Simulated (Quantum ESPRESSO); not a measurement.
Worked example: self-consistent single point of ZnSe (F-43m, 2 atoms in the cell) in Quantum ESPRESSO

Method of the run: PBE, PSlibrary ultrasoft (PBE) pseudopotentials (plane waves; Quantum ESPRESSO 7.5).

This input was run:

```fortran
&control
 calculation = 'scf'
 prefix = 'scf'
 outdir = './work'
 pseudo_dir = './'
 tprnfor = .true.
 tstress = .true.
/
&system
 ibrav = 0
 nat = 2
 ntyp = 2
 ecutwfc = 50
 ecutrho = 300
 occupations = 'smearing'
 smearing = 'fermi-dirac'
 degauss = 0.00147
/
&electrons
 conv_thr = 1.0d-10
/
ATOMIC_SPECIES
Zn    65.3800  Zn.pbe-dn-rrkjus_psl.1.0.0.UPF
Se    78.9710  Se.pbe-n-rrkjus_psl.1.0.0.UPF
CELL_PARAMETERS angstrom
   0.0000000000     2.8202650000     2.8202650000
   2.8202650000     0.0000000000     2.8202650000
   2.8202650000     2.8202650000     0.0000000000
ATOMIC_POSITIONS angstrom
Zn    0.0000000000    0.0000000000    0.0000000000
Se    4.2303975000    4.2303975000    4.2303975000
K_POINTS automatic
10 10 10  0 0 0
```

Output, abridged:

```
     file Zn.pbe-dn-rrkjus_psl.1.0.0.UPF: wavefunction(s)  3D renormalized
     Message from routine setup:
     using ibrav=0 with symmetry is DISCOURAGED, use correct ibrav instead
     G-vector sticks info
     --------------------
     sticks:   dense  smooth     PW     G-vecs:    dense   smooth      PW
     Sum        1159     769    241                26469    14331    2445

     bravais-lattice index     =            0
     lattice parameter (alat)  =       7.5371  a.u.
     unit-cell volume          =     302.7585 (a.u.)^3
     number of atoms/cell      =            2
     number of atomic types    =            2
     number of electrons       =        18.00
     number of Kohn-Sham states=           13
     kinetic-energy cutoff     =      50.0000  Ry
     charge density cutoff     =     300.0000  Ry
     scf convergence threshold =      1.0E-10
     mixing beta               =       0.7000
     number of iterations used =            8  plain     mixing
     Exchange-correlation= PBE
                           (   1   4   3   4   0   0   0)

     crystal axes: (cart. coord. in units of alat)
               a(1) = (   0.000000   0.707107   0.707107 )
               a(2) = (   0.707107   0.000000   0.707107 )
               a(3) = (   0.707107   0.707107   0.000000 )

     reciprocal axes: (cart. coord. in units 2 pi/alat)
               b(1) = ( -0.707107  0.707107  0.707107 )
               b(2) = (  0.707107 -0.707107  0.707107 )
               b(3) = (  0.707107  0.707107 -0.707107 )

     ./Zn.pbe-dn-rrkjus_psl.1.0.0.UPF
     Pseudo is Ultrasoft + core correction, Zval = 12.0
     Using radial grid of 1201 points,  6 beta functions with:
     Q(r) pseudized with 0 coefficients

     ./Se.pbe-n-rrkjus_psl.1.0.0.UPF
     Pseudo is Ultrasoft + core correction, Zval =  6.0
     Using radial grid of 1211 points,  4 beta functions with:
     Q(r) pseudized with 0 coefficients

     atomic species   valence    mass     pseudopotential
     Zn               12.00    65.38000     Zn( 1.00)
     Se                6.00    78.97100     Se( 1.00)

     24 Sym. Ops. (no inversion) found

   Cartesian axes

     site n.     atom                  positions (alat units)
         1        Zn     tau(   1) = (   0.0000000   0.0000000   0.0000000  )
         2        Se     tau(   2) = (   1.0606602   1.0606602   1.0606602  )

     number of k points=    47  Fermi-Dirac smearing, width (Ry)=  0.0015
                       cart. coord. in units 2pi/alat
        k(    1) = (   0.0000000   0.0000000   0.0000000), wk =   0.0020000
        k(    2) = (   0.0707107   0.0707107  -0.0707107), wk =   0.0160000
        k(    3) = (   0.1414214   0.1414214  -0.1414214), wk =   0.0160000
   [... 44 lines left out ...]

     Dense  grid:    26469 G-vectors     FFT dimensions: (  45,  45,  45)

     Smooth grid:    14331 G-vectors     FFT dimensions: (  36,  36,  36)

     Initial potential from superposition of free atoms

     starting charge      17.9964, renormalised to      18.0000

     Self-consistent Calculation

     iteration #  1     ecut=    50.00 Ry     beta= 0.70
     Davidson diagonalization with overlap
     ethr =  1.00E-02,  avg # of iterations =  4.1

     Threshold (ethr) on eigenvalues was too large:
     Diagonalizing with lowered threshold

     Davidson diagonalization with overlap
     ethr =  2.04E-04,  avg # of iterations =  2.5

     total energy              =    -169.25681518 Ry
     estimated scf accuracy    <       0.03729031 Ry

     iteration #  2     ecut=    50.00 Ry     beta= 0.70
     Davidson diagonalization with overlap
     ethr =  2.07E-04,  avg # of iterations =  2.4

     total energy              =    -169.26268267 Ry
     estimated scf accuracy    <       0.01004152 Ry

     iteration #  3     ecut=    50.00 Ry     beta= 0.70
     Davidson diagonalization with overlap
     ethr =  5.58E-05,  avg # of iterations =  2.1

     total energy              =    -169.26524172 Ry
     estimated scf accuracy    <       0.00190772 Ry

   [... 4 blocks of this kind left out ...]

     iteration #  8     ecut=    50.00 Ry     beta= 0.70
     Davidson diagonalization with overlap
     ethr =  1.26E-10,  avg # of iterations =  2.0

     total energy              =    -169.26570190 Ry
     estimated scf accuracy    <          2.0E-10 Ry

     iteration #  9     ecut=    50.00 Ry     beta= 0.70
     Davidson diagonalization with overlap
     ethr =  1.12E-12,  avg # of iterations =  4.2

     End of self-consistent calculation

          k = 0.0000 0.0000 0.0000 (  1807 PWs)   bands (ev):

    -7.6250  -0.8230  -0.8230  -0.8230  -0.4338  -0.4338   5.7355   5.7355
     5.7355   7.0794  11.5300  11.5300  11.5300

          k = 0.0707 0.0707-0.0707 (  1829 PWs)   bands (ev):

    -7.5579  -0.8205  -0.8123  -0.8123  -0.4350  -0.4350   4.7614   5.6320
     5.6320   7.8437  11.4656  11.7057  11.7057

   [... 45 blocks of this kind left out ...]

     the Fermi energy is     6.3129 ev

!    total energy              =    -169.26570190 Ry
     estimated scf accuracy    <          1.5E-11 Ry
     smearing contrib. (-TS)   =      -0.00000000 Ry
     internal energy E=F+TS    =    -169.26570190 Ry

     The total energy is F=E-TS. E is the sum of the following terms:
     one-electron contribution =     -89.99231357 Ry
     hartree contribution      =      62.69731405 Ry
     xc contribution           =     -53.71205417 Ry
     ewald contribution        =     -88.25864821 Ry

     convergence has been achieved in   9 iterations

     Forces acting on atoms (cartesian axes, Ry/au):

     atom    1 type  1   force =     0.00000000    0.00000000    0.00000000
     atom    2 type  2   force =     0.00000000    0.00000000    0.00000000

     Total force =     0.000000     Total SCF correction =     0.000000

          total   stress  (Ry/bohr**3)                   (kbar)     P=       25.56
   0.00017374   0.00000000   0.00000000           25.56        0.00        0.00
   0.00000000   0.00017374   0.00000000            0.00       25.56        0.00
   0.00000000   0.00000000   0.00017374            0.00        0.00       25.56

   JOB DONE.
```

The run converged in 9 iterations.

The starting cell comes from a database of computed structures (which also holds hypothetical and non-ambient phases and stackings), without a prior relaxation at this level. Its lattice was rescaled by a random factor within 2.5 % of one.
